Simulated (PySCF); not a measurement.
Gas-phase reaction: AlH3.NH3 + 2 N + 3 HF ⇌ AlF3.NH3 + 2 NH3

Method: PySCF energies plus ideal-gas RRHO corrections (1 bar). † marks an energy on the PBE0/def2-TZVP geometry and frequencies; other levels use their own. CCSD(T) freezes the core. Open shells (unrestricted): N (multiplicity 4); the rest are closed-shell singlets. Adducts (AlH3.NH3, AlF3.NH3) have no counterpoise correction, and HF, PBE, BLYP, B3LYP and PBE0 lack dispersion. AlH3.NH3, AlF3.NH3: computed as isolated molecules; such fragments, hydroxides, amides, oligomers or adducts are transient or little studied in the gas. CCSD(T) isn't extrapolated to the basis-set limit; its ΔH°(298 K) is -1463.0 kJ in def2-SVP and -1529.2 kJ in def2-TZVPP. The harmonic model lacks anharmonicity and excited electronic states, which grow with temperature; levels with a mode under 35 cm⁻¹ are left out. Soft modes under 120 cm⁻¹ make the harmonic entropy rough for AlF3.NH3.

```tsv
level	ΔE electronic, kJ	ΔH°(298 K), kJ	ΔS°(298 K), J/K	ΔG°(2000 K), kJ
BLYP/def2-TZVP†	-1690	-1627	-362	-858
CCSD(T)/def2-SVP†	-1526	-1463	-362	-694
M06-2X/def2-TZVP†	-1687	-1624	-362	-855
PBE/def2-TZVP†	-1722	-1659	-362	-890
PBE0/def2-SVP†	-1664	-1602	-362	-832
PBE0/def2-TZVP	-1665	-1602	-362	-833
r2SCAN/def2-TZVP†	-1668	-1606	-362	-836
LDA/def2-TZVP†	-1908	-1845	-362	-1076
ωB97M-V/def2-TZVP†	-1678	-1616	-362	-846
```
ΔH° is lowest at LDA/def2-TZVP† and highest at CCSD(T)/def2-SVP†. No reference value is set beside these.
